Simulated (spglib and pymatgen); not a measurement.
Li4Sm3Ge4 in Immm

```cif
data_Ge8Li8Sm6
_chemical_formula_sum 'Li8 Sm6 Ge8'
_space_group_name_H-M_alt 'Immm'
_space_group_IT_number 71
_space_group_name_Hall '-I 2 2'
_cell_length_a 4.40098
_cell_length_b 6.78737
_cell_length_c 14.60912
_cell_angle_alpha 90.000
_cell_angle_beta 90.000
_cell_angle_gamma 90.000
loop_
_atom_site_label
_atom_site_type_symbol
_atom_site_symmetry_multiplicity
_atom_site_Wyckoff_symbol
_atom_site_fract_x
_atom_site_fract_y
_atom_site_fract_z
_atom_site_occupancy
Li1 Li 8 l 0.00000 0.31004 0.32884 1
Sm1 Sm 2 a 0.00000 0.00000 0.00000 1
Sm2 Sm 4 j 0.00000 0.50000 0.13027 1
Ge1 Ge 4 h 0.00000 0.18741 0.50000 1
Ge2 Ge 4 i 0.00000 0.00000 0.21333 1
```

Q: How many optical modes are there at Γ, of which symmetry, and which show in IR and Raman spectra?

A: Point group mmm, 11 atoms in the primitive cell, 33 modes. Γ = 5Ag + 2B1g + 3B2g + 5B3g + Au + 6B1u + 6B2u + 5B3u. Acoustic: B1u + B2u + B3u. IR active: 5B1u + 5B2u + 4B3u. Raman active: 5Ag + 2B1g + 3B2g + 5B3g. Silent: Au. (Labels as in phonopy's character tables, standard setting.)

The structure is the DFT-relaxed one (GGA, GGA+U or r2SCAN) of Materials Project entry mp-1103229. Analysis: spglib and pymatgen, 0.01 Å.
